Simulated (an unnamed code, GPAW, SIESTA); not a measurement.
# Code comparison for PdAu3 (P1, 4 atoms in the cell)

Self-consistent single point.

```
PdAu3
1.0
   -2.05260     2.05260     4.00265
    2.05260    -2.05260     4.00265
    2.05260     2.05260    -4.00265
Pd Au
1 3
Direct
  0.96939   0.00369   0.98641
  0.76710   0.22851   0.49291
  0.26087   0.76775   0.52682
  0.50264   0.50005   0.99385
```

Shared settings, as the unnamed code writes them: kpoints.mp_grid.grid = 4 4 4; scf.occupations.method = gaussian; scf.occupations.width = 0.0037 Ry. Potentials and cutoffs stand in the table.

| code | model | pressure (GPa) | largest force (eV/Å) | cutoff |
|---|---|---|---|---|
| SIESTA | GGA PBEsol, numerical atomic orbitals DZP, PseudoDojo PBEsol standard norm-conserving potentials (rewritten from UPF to PSML) | -5.74 | 1.249 | grid 400 Ry |
| unnamed code | PBEsol, PAW files made with PBE | -3.91 | 1.017 | 30.9 Ry |
| GPAW | PBEsol, GPAW PAW datasets PBEsol (made by gpaw-setup) | -1.45 | 1.121 | 550 eV |

Size of the force on each atom (eV/Å): Sizes of forces hide their directions.

| code | Pd1 | Au2 | Au3 | Au4 |
|---|---|---|---|---|
| SIESTA | 1.142 | 1.249 | 0.926 | 0.251 |
| unnamed code | 0.970 | 1.017 | 0.759 | 0.212 |
| GPAW | 1.024 | 1.121 | 0.840 | 0.231 |

On the unnamed code's run: spin-orbit coupling is off. Spin polarisation is off.

The spread over the programs that give each value: pressure within 4.29 GPa; largest force within 0.232 eV/Å.

SIESTA uses small atom-centred bases, whose incompleteness enters pressures, forces and empty levels differently from a plane-wave cutoff. The unnamed code's pressure is given at a fixed set of plane waves, as the other plane-wave codes print theirs; with its correction for the finite basis it is -3.86 GPa. In the force vectors, SIESTA (by 0.180) lies more than 0.08 eV/Å from the median of the plane-wave programs.

On the base mesh (5 5 6) the same programs gave: the unnamed code pressure -3.64 GPa; GPAW pressure -1.16 GPa; SIESTA pressure -5.77 GPa.

The starting cell comes from a database of computed structures (which also holds hypothetical and non-ambient phases and stackings), without a prior relaxation at this level. Its atoms were displaced at random from the sites of space group no. 139.

Left out of this page: CP2K (on another mesh).

Keys are those of the unnamed code.
